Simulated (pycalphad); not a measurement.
Computed with pycalphad from the COST 507 light-alloy database (1999), at 1 atm. These are 1990s assessments: newer ones move some temperatures and phases. Amounts are mole fractions of atoms.

Task: Give the equilibrium state of Mg-24.99Al-0.55Cu (at.%) at 670 K.

Result: HCP_A3, fraction 0.518, with 9.8 Al, <0.01 Cu at.%; ALMG_GAMMA, fraction 0.422, with 40.3 Al, no Cu at.%; TAU, fraction 0.059, with 48.2 Al, 9.2 Cu at.%.

Task: Give the equilibrium state of Mg-24.99Al-0.55Cu (at.%) at 690 K.

Result: HCP_A3, fraction 0.518, with 10.7 Al, <0.01 Cu at.%; ALMG_GAMMA, fraction 0.452, with 40.1 Al, no Cu at.%; QPHASE, fraction 0.029, with 43.8 Al, 18.8 Cu at.%.

Database names, with the compositions (at.%) that they take in these runs: ALMG_GAMMA: Mg 59 Al 40; QPHASE: Al 44 Mg 38 Cu 19; TAU: Al 48-50 Mg 40-43 Cu 9. HCP_A3 is hcp. An entry "none" or "no" means that the model of the phase leaves that element out.
